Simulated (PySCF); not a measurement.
Gas-phase reaction: Zn(OH)2 + 2 CH2 → ZnH2 + 2 HCHO (formaldehyde)

Computed with PySCF and rigid-rotor harmonic-oscillator thermochemistry at 1 bar. † marks an energy on the PBE0/def2-TZVP geometry and frequencies; other levels use their own. 6-31G* has spherical d functions here. Open shells (unrestricted): CH2 (multiplicity 3); the rest are closed-shell singlets. B3LYP is the form with VWN-RPA correlation. Zn: all electrons, no relativistic terms. Zn(OH)2, ZnH2: computed as isolated molecules; such fragments, hydroxides, amides, oligomers or adducts are transient or little studied in the gas.

```csv
level,"ΔH°(298 K), kJ"
B3LYP/def2-TZVP†,…
HF/6-31G*,-240
PBE/def2-SVP,…
PBE/def2-TZVP†,-496
PBE0/def2-TZVP,-460
ωB97M-V/def2-TZVP†,…
```

Task: Fill in the missing entries.

Result: 
- B3LYP/def2-TZVP†, ΔH°(298 K), kJ: -489
- PBE/def2-SVP, ΔH°(298 K), kJ: -538
- ωB97M-V/def2-TZVP†, ΔH°(298 K), kJ: -491
